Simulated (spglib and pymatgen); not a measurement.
Input:

```cif
data_Fe6Ta7
_chemical_formula_sum 'Ta7 Fe6'
_space_group_name_H-M_alt 'P 1'
_space_group_IT_number 1
_cell_length_a 9.45789
_cell_length_b 9.45789
_cell_length_c 9.45789
_cell_angle_alpha 30.269
_cell_angle_beta 30.269
_cell_angle_gamma 30.269
loop_
_space_group_symop_operation_xyz
  'x, y, z'
loop_
_atom_site_label
_atom_site_type_symbol
_atom_site_fract_x
_atom_site_fract_y
_atom_site_fract_z
_atom_site_occupancy
Ta1 Ta 0.00000 0.00000 0.00000 1
Ta2 Ta 0.83313 0.83313 0.83313 1
Ta3 Ta 0.16687 0.16687 0.16687 1
Ta4 Ta 0.65242 0.65242 0.65242 1
Ta5 Ta 0.34758 0.34758 0.34758 1
Ta6 Ta 0.54910 0.54910 0.54910 1
Ta7 Ta 0.45090 0.45090 0.45090 1
Fe1 Fe 0.41797 0.90812 0.90813 1
Fe2 Fe 0.58203 0.09187 0.09187 1
Fe3 Fe 0.90812 0.41797 0.90813 1
Fe4 Fe 0.09187 0.58203 0.09187 1
Fe5 Fe 0.90812 0.90813 0.41797 1
Fe6 Fe 0.09187 0.09188 0.58203 1
```

Determine the space group and list the independent atoms.

Trigonal, point group -3m, Pearson symbol hR13; the primitive cell holds 13 atoms. Sites, in one of the equivalent choices of origin:

Space group R-3m, hexagonal axes (No. 166); a = b = 4.9387 Å, c = 27.0535 Å, α = β = 90.00°, γ = 120.00°

```json
[
 {"atom": "Ta", "site": "3a", "symmetry": "-3m", "x": "0.0000", "y": "0.0000", "z": "0.0000"},
 {"atom": "Ta", "site": "6c", "symmetry": "3m", "x": "0.0000", "y": "0.0000", "z": "0.1669"},
 {"atom": "Ta", "site": "6c", "symmetry": "3m", "x": "0.0000", "y": "0.0000", "z": "0.3476"},
 {"atom": "Ta", "site": "6c", "symmetry": "3m", "x": "0.0000", "y": "0.0000", "z": "0.4509"},
 {"atom": "Fe", "site": "18h", "symmetry": ".m", "x": "0.3399", "y": "0.1699", "z": "0.0781"}
]
```

Coordinates from mp-1103826 of the Materials Project (computed, not measured). (spglib and pymatgen; tolerance 0.01 Å.)
